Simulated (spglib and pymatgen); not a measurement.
# CuAu3 in I4/mmm

Space group I4/mmm (No. 139); a = 3.9813 Å, b = 3.9813 Å, c = 8.1642 Å, α = 90.00°, β = 90.00°, γ = 90.00°

```csv
atom,site,symmetry,x,y,z
Cu,2a,4/mmm,0.0000,0.0000,0.0000
Au,4d,-4m2,0.0000,0.5000,0.2500
Au,2b,4/mmm,0.0000,0.0000,0.5000
```

How many optical modes are there at Γ, of which symmetry, and which show in IR and Raman spectra?

Point group 4/mmm, 4 atoms in the primitive cell, 12 modes. Γ = B1g + Eg + 3A2u + 3Eu. Acoustic: A2u + Eu. IR active: 2A2u + 2Eu. Raman active: B1g + Eg. Silent: none. (Labels as in phonopy's character tables, standard setting.)

Coordinates from mp-1184018 of the Materials Project (computed, not measured). (spglib and pymatgen; tolerance 0.01 Å.)
